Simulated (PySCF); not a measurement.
Gas-phase reaction: 2 Sb + 3 SbF₅ = 5 SbF₃

Energies from PySCF, thermal terms from the rigid-rotor harmonic-oscillator model, ideal gas at 1 bar. † marks an energy on the PBE0/def2-TZVP geometry and frequencies; other levels use their own. CCSD(T) freezes the core. Open shells (unrestricted): Sb (multiplicity 4); the rest are closed-shell singlets. Sb: scalar-relativistic def2 core potential, no spin-orbit coupling. CCSD(T) isn't extrapolated to the basis-set limit; its ΔH°(298 K) is -757.8 kJ in def2-SVP and -852.4 kJ in def2-TZVPP. The harmonic model lacks anharmonicity and excited electronic states, which grow with temperature; levels with a mode under 35 cm⁻¹ are left out. Soft modes under 120 cm⁻¹ make the harmonic entropy rough for SbF₅.

ΔH° and ΔS° at 298 K: CCSD(T)/def2-TZVPP† -852 kJ, 116 J/K; PBE/def2-SVP -956 kJ, 104 J/K; PBE/def2-TZVP† -1018 kJ, 116 J/K; PBE0/def2-SVP† -914 kJ, 116 J/K.

Question: With the heat capacities included, give log10 K (1 bar) at 1200, 1400, 1600, 2000, 2500 K from CCSD(T)/def2-TZVPP†, PBE/def2-SVP, PBE/def2-TZVP†, PBE0/def2-SVP†.

Answer: 
```tsv
T (K)	CCSD(T)/def2-TZVPP†	PBE/def2-SVP	PBE/def2-TZVP†	PBE0/def2-SVP†
1200	42.6	46.4	49.8	45.2
1400	37.1	40.3	43.3	39.4
1600	33.0	35.7	38.4	35.0
2000	27.3	29.2	31.6	28.9
2500	22.6	24.0	26.0	23.9
```
